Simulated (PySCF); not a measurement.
Gas-phase reaction: SiO2 → Si + O2

Computed with PySCF and rigid-rotor harmonic-oscillator thermochemistry at 1 bar. 'Table' is the NASA 1993 thermochemical table (part measured, part estimated). After a fit of one offset per element over all species, the range-separated, M06-2X, PBE0/def2-QZVP and CCSD(T)/def2-TZVPP enthalpies, where run, lie to one side of the table for SiO2 (+35 kJ/mol): a fault of the table's entry, another state or a shared error of the levels is possible; this was not checked at source. † marks an energy on the PBE0/def2-TZVP geometry and frequencies. MP2 freezes the core. Open shells (unrestricted): Si (multiplicity 3), O2 (multiplicity 3); the rest are closed-shell singlets. Spin-orbit splitting is ignored; it lowers the true energy and changes the entropy of Si. B3LYP is the form with VWN-RPA correlation. MP2 isn't extrapolated to the basis-set limit. The table's entry may be an old estimate for SiO2 (not checked at source).

B3LYP/def2-TZVP† gives ΔH°(298 K) = 686.0 kJ.

Task: What does MP2/def2-TZVPP† give, and where does the table lie?

Result: MP2/def2-TZVPP†: 762.6 kJ. Table: 755.4 kJ.
